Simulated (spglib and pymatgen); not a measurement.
DyAl in Pm-3m

Space group Pm-3m (No. 221); a = 3.5836 Å, b = 3.5836 Å, c = 3.5836 Å, α = 90.00°, β = 90.00°, γ = 90.00°

| atom | site | symmetry | x | y | z |
|---|---|---|---|---|---|
| Dy | 1b | m-3m | 0.5000 | 0.5000 | 0.5000 |
| Al | 1a | m-3m | 0.0000 | 0.0000 | 0.0000 |

**Question.** How many optical modes are there at Γ, of which symmetry, and which show in IR and Raman spectra?

**Answer.** Point group m-3m, 2 atoms in the primitive cell, 6 modes. Γ = 2T1u. Acoustic: T1u. IR active: T1u. Raman active: none. Silent: none. (Labels as in phonopy's character tables, standard setting.)

The structure is the DFT-relaxed one (GGA, GGA+U or r2SCAN) of Materials Project entry mp-11843. By spglib and pymatgen, symprec 0.01 Å.
